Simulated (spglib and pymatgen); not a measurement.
**TlPdPb in Fmmm**

Space group Fmmm (No. 69); a = 5.954 Å, b = 9.463 Å, c = 9.878 Å, α = β = γ = 90.00°

```tsv
atom	site	symmetry	x	y	z
Tl	8h	m2m	0.0000	0.3325	0.0000
Pd	8f	222	0.2500	0.2500	0.2500
Pb	8i	mm2	0.0000	0.0000	0.1626
```

The cell is strained by +3 % along [100]; perpendicular directions and fractional coordinates are kept.

Question: Which space group has the crystal after this change?

Answer: Orthorhombic, point group mmm (order 8, from 8), Pearson symbol oF24. Sites in one of the equivalent settings:

Space group Fmmm (No. 69); a = 6.1328 Å, b = 9.4631 Å, c = 9.8783 Å, α = β = γ = 90.00°

```
atom  site  symmetry       x       y       z
----  ----  --------  ------  ------  ------
Tl      8h       m2m  0.0000  0.3325  0.0000
Pd      8f       222  0.2500  0.2500  0.2500
Pb      8i       mm2  0.0000  0.0000  0.1626
```

Structure: Materials Project mp-1216566, relaxed with DFT. (spglib and pymatgen; tolerance 0.01 Å.)
